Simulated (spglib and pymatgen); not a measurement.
Space group Fdd2 (No. 43); a = 5.8011 Å, b = 9.7911 Å, c = 24.4404 Å, α = β = γ = 90.00°

```tsv
atom	site	symmetry	x	y	z
Cu	8a	..2	0.0000	0.0000	0.7038
Cu	8a	..2	0.2500	0.2500	0.2046
Cu	8a	..2	0.0000	0.0000	0.5123
Te	8a	..2	0.0000	0.0000	0.2619
Pb	8a	..2	0.0000	0.0000	0.1132
O	16b	1	0.3361	0.1156	0.1554
O	16b	1	0.1382	0.1208	0.5647
O	16b	1	0.0589	0.1458	0.0071
O	16b	1	0.1222	0.1235	0.4585
```

Primitive lattice vectors (Å):
```
 0.0000   4.8955  12.2202
 2.9005   0.0000  12.2202
 2.9005   4.8955   0.0000
```

Task: Give the reciprocal lattice vectors (with 2π) and the volume of the Brillouin zone.

Result: rows in 1/Å:
```
-1.0831   0.6417   0.2571
 1.0831  -0.6417   0.2571
 1.0831   0.6417  -0.2571
```

Zone volume 0.7147 Å⁻³.

Task: Reduce the Γ-centred 9×9×9 Monkhorst–Pack mesh by symmetry and time reversal: how many points are left?

Result: 125 of 729.

Coordinates from mp-1194267 of the Materials Project (computed, not measured). By spglib and pymatgen, symprec 0.01 Å.
